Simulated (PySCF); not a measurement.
Gas-phase reaction: 3 C2H4 = C4H6 (butadiene) + C2H6

Computed with PySCF and rigid-rotor harmonic-oscillator thermochemistry at 1 bar. 'Table' is the NASA 1993 thermochemical table (part measured, part estimated). † marks an energy on the PBE0/def2-TZVP geometry and frequencies; other levels use their own. MP2 and CCSD(T) freeze the core. 6-31G* has spherical d functions here. All species are closed-shell singlets. B3LYP is the form with VWN-RPA correlation. MP2 isn't extrapolated to the basis-set limit; its ΔH°(298 K) is -154.6 kJ in def2-SVP and -144.3 kJ in def2-TZVPP. CCSD(T) isn't extrapolated to the basis-set limit; its ΔH°(298 K) is -138.1 kJ in def2-SVP and -129.1 kJ in def2-TZVPP. The harmonic model lacks anharmonicity and excited electronic states, which grow with temperature; levels with a mode under 35 cm⁻¹ are left out. Internal rotation in C4H6 (butadiene), C2H6 is treated as a harmonic vibration of one conformer, which makes the entropy rough.

```
level              ΔH°(298 K), kJ  minus table  ΔG°(1000 K), kJ
-----------------  --------------  -----------  ---------------
table                      -131.3            -             13.3
B3LYP/6-31G*               -145.4        -14.1              6.0
CCSD(T)/def2-SVP†          -138.1         -6.8             12.3
MP2/def2-TZVPP†            -144.3        -13.0              6.1
PBE0/def2-QZVP†            -149.2        -17.9              1.2
PBE0/def2-TZVP             -150.2        -18.9              0.2
r2SCAN/def2-TZVP†          -147.9        -16.6              2.5
```
